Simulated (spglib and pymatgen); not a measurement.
Simulated powder pattern, Cu Kα1, λ = 1.54056 Å (kinematic, ideal powder, no thermal factors, no anomalous dispersion; the 14 strongest lines at most, above 1 %, up to 2θ = 90°):

| 2θ (°) | I/Imax (%) |
|---|---|
| 16.10 | 44 |
| 18.18 | 51 |
| 19.23 | 62 |
| 25.49 | 35 |
| 27.74 | 100 |
| 28.11 | 76 |
| 29.32 | 37 |
| 31.30 | 62 |
| 32.13 | 45 |
| 32.54 | 67 |
| 32.67 | 70 |
| 35.39 | 35 |
| 41.43 | 39 |
| 45.77 | 51 |

Problem. To which candidate does the pattern belong?
(A) LiV(SiO3)2, P2₁/c (No. 14), a = 9.4061 Å, b = 8.7585 Å, c = 5.3676 Å, α = γ = 90.00°, β = 102.82°
(B) V2SiPb5O12, Pm (No. 6), a = 10.1702 Å, b = 7.4616 Å, c = 10.1992 Å, α = γ = 90.00°, β = 119.42°
(C) Pr4V5(Si2O11)2, C2/m (No. 12), a = 13.5737 Å, b = 5.7108 Å, c = 11.1842 Å, α = γ = 90.00°, β = 100.46°
(D) La4V5(Si2O11)2, C2/m (No. 12), a = 13.6278 Å, b = 5.7308 Å, c = 11.2363 Å, α = γ = 90.00°, β = 100.61°

Solution. C, Pr4V5(Si2O11)2, C2/m (No. 12), a = 13.5737 Å, b = 5.7108 Å, c = 11.1842 Å, α = γ = 90.00°, β = 100.46°

Other candidates: LiV(SiO3)2, DFT-relaxed, Materials Project mp-559840; V2SiPb5O12, DFT-relaxed, Materials Project mp-1217159; La4V5(Si2O11)2, DFT-relaxed, Materials Project mp-19030.

Coordinates from mp-17712 of the Materials Project (computed, not measured). Worked out with spglib and pymatgen to 0.01 Å.
